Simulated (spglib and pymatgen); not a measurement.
```yaml
crystal:
  lattice:
    - [5.64250, 0.00000, 0.00000]
    - [0.00000, 3.97462, 0.00000]
    - [-1.95340, 0.00000, 6.14747]
  atoms:
    - { symbol: Pd, position: [0.00000, 0.00000, 0.50000] }
    - { symbol: Pd, position: [0.00000, 0.50000, 0.00000] }
    - { symbol: Cl, position: [0.24811, 0.24113, 0.31244] }
    - { symbol: Cl, position: [0.75189, 0.75887, 0.68756] }
    - { symbol: Cl, position: [0.75189, 0.74113, 0.18756] }
    - { symbol: Cl, position: [0.24811, 0.25887, 0.81244] }
```

Task: Give it as an XYZ file.

Result: 
```xyz
6
Lattice="5.6425 0.0000 0.0000 0.0000 3.9746 0.0000 -1.9534 0.0000 6.1475" Properties=species:S:1:pos:R:3 pbc="T T T"
Pd    -0.9767     0.0000     3.0737
Pd     0.0000     1.9873     0.0000
Cl     0.7896     0.9584     1.9207
Cl     2.8995     3.0162     4.2268
Cl     3.8762     2.9457     1.1530
Cl    -0.1871     1.0289     4.9944
```

Coordinates from mp-1018891 of the Materials Project (computed, not measured). By spglib and pymatgen, symprec 0.01 Å.
